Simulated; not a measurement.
Relaxation of the atoms of a (111) slab of ZrB2 (cut from a parent of space group no. 191; 15 atoms in the cell) at several settings

```
ZrB2
1.0
    5.40456     0.00000     0.00000
    2.70228     3.83149     0.00000
    0.00000     0.00000    20.50930
Zr B
5 10
Direct
  0.21214   0.99161   0.37658
  0.79504   0.82580   0.44710
  0.37795   0.65999   0.51763
  0.96085   0.49419   0.58816
  0.54375   0.32838   0.65869
  0.08735   0.57451   0.34131
  0.75402   0.57451   0.34131
  0.67026   0.40870   0.41184
  0.33692   0.40870   0.41184
  0.25316   0.24290   0.48237
  0.91983   0.24290   0.48237
  0.83606   0.07709   0.55290
  0.50273   0.07709   0.55290
  0.41897   0.91128   0.62343
  0.08564   0.91128   0.62343
```

Base: PBE, PAW files. Its settings: basis.ecutwfc = 420 eV; kpoints.mp_grid.grid = 7 7 1; hamiltonian.xc = pbe; hamiltonian.pseudopotentials = {kind: paw} (the program's default PAW files); scf.occupations.method = methfessel_paxton; scf.occupations.width = 0.272 eV.

Each line gives the change from the base single point and the result:

- atoms moved at random; scf.convergence.dr2_threshold: default (1e-07 eV) → 0.001 eV; relax: default → atoms; relax.f_tol: default → 0.03 eV/Å: pressure averaged over the cell with its vacuum 0.68 GPa; largest force (vector length) 0.032 eV/Å; relaxation steps 5; free energy against the base single point -61.7 meV/atom.
- atoms moved at random; relax: default → atoms; relax.f_tol: default → 0.03 eV/Å: pressure averaged over the cell with its vacuum 0.68 GPa; largest force (vector length) 0.027 eV/Å; relaxation steps 6; free energy against the base single point -61.7 meV/atom.
- relax: default → atoms: pressure averaged over the cell with its vacuum 0.69 GPa; largest force (vector length) 0.002 eV/Å; relaxation steps 7; free energy against the base single point -61.7 meV/atom.

The starting cell comes from a database of computed structures (which also holds hypothetical and non-ambient phases and stackings), without a prior relaxation at this level. The slab is cut from that crystal, and its faces are unrelaxed. Its lattice was rescaled in the plane by a random factor within 2.5 % of one. Spin polarisation is off, though cut faces can carry moments; the slab shows no gap. The two faces of this cut differ, and no dipole correction was used. In the base run, forces exceed 1 eV/Å.

Keys are those of the program.
